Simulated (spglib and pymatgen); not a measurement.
Ti₃Sn in Cmcm

Space group Cmcm (No. 63); a = 5.733 Å, b = 10.497 Å, c = 4.741 Å, α = 90.00°, β = 90.00°, γ = 90.00°

| atom | site | symmetry | x | y | z |
|---|---|---|---|---|---|
| Ti | 4c | m2m | 0.0000 | 0.1791 | 0.2500 |
| Ti | 8g | ..m | 0.2588 | 0.4268 | 0.2500 |
| Sn | 4c | m2m | 0.0000 | 0.6673 | 0.2500 |

Task: List all atoms of the conventional cell.

Result: 16 atoms, in fractional coordinates:

```json
[
 {"atom": "Ti", "x": "0.0000", "y": "0.1791", "z": "0.2500"},
 {"atom": "Ti", "x": "0.0000", "y": "0.8209", "z": "0.7500"},
 {"atom": "Ti", "x": "0.5000", "y": "0.3209", "z": "0.7500"},
 {"atom": "Ti", "x": "0.5000", "y": "0.6791", "z": "0.2500"},
 {"atom": "Ti", "x": "0.2412", "y": "0.0732", "z": "0.7500"},
 {"atom": "Ti", "x": "0.2412", "y": "0.9268", "z": "0.2500"},
 {"atom": "Ti", "x": "0.2588", "y": "0.4268", "z": "0.2500"},
 {"atom": "Ti", "x": "0.2588", "y": "0.5732", "z": "0.7500"},
 {"atom": "Ti", "x": "0.7412", "y": "0.4268", "z": "0.2500"},
 {"atom": "Ti", "x": "0.7412", "y": "0.5732", "z": "0.7500"},
 {"atom": "Ti", "x": "0.7588", "y": "0.0732", "z": "0.7500"},
 {"atom": "Ti", "x": "0.7588", "y": "0.9268", "z": "0.2500"},
 {"atom": "Sn", "x": "0.0000", "y": "0.3327", "z": "0.7500"},
 {"atom": "Sn", "x": "0.0000", "y": "0.6673", "z": "0.2500"},
 {"atom": "Sn", "x": "0.5000", "y": "0.1673", "z": "0.2500"},
 {"atom": "Sn", "x": "0.5000", "y": "0.8327", "z": "0.7500"}
]
```

The structure is the DFT-relaxed one (GGA, GGA+U or r2SCAN) of Materials Project entry mp-1079460. By spglib and pymatgen, symprec 0.01 Å.
